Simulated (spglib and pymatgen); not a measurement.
This cell was written in a non-standard basis with a shifted origin.

```xyz
14
Lattice="-4.1398 -4.1398 -8.2797 8.2797 4.1398 4.1398 4.1398 0.0000 4.1398" Properties=species:S:1:pos:R:3 pbc="T T T"
B      7.1154     1.2329     4.1437
B      2.9756    -1.2469     0.0039
B     -1.1642    -2.9069    -4.1359
B      2.9756    -0.0070     1.2438
B      0.0756    -0.0070     0.0039
B      7.1154     2.8930     4.1437
B      2.9756    -0.0070     2.9038
B      4.2155    -0.0070     0.0039
B      2.9756    -0.0070    -1.2360
B      2.9756    -0.0070    -2.8961
B      5.8755    -0.0070     0.0039
B      1.7357    -0.0070     0.0039
Eu     0.9057    -2.0769    -2.0660
Nd     5.0455     2.0629     2.0738
```

### Question
What is the symmetry of this crystal? Give space group, standard cell and sites.

### Answer
Cubic, point group m-3m, Pearson symbol cF56; the primitive cell holds 14 atoms. Sites, in one of the equivalent choices of origin:

Space group Fm-3m (No. 225); a = b = c = 8.2797 Å, α = β = γ = 90.00°

```
atom  site  symmetry       x       y       z
----  ----  --------  ------  ------  ------
Nd      4b      m-3m  0.5000  0.5000  0.5000
Eu      4a      m-3m  0.0000  0.0000  0.0000
B      48g      2.mm  0.1002  0.2500  0.2500
```

Coordinates from mp-1220180 of the Materials Project (computed, not measured). By spglib and pymatgen, symprec 0.01 Å.
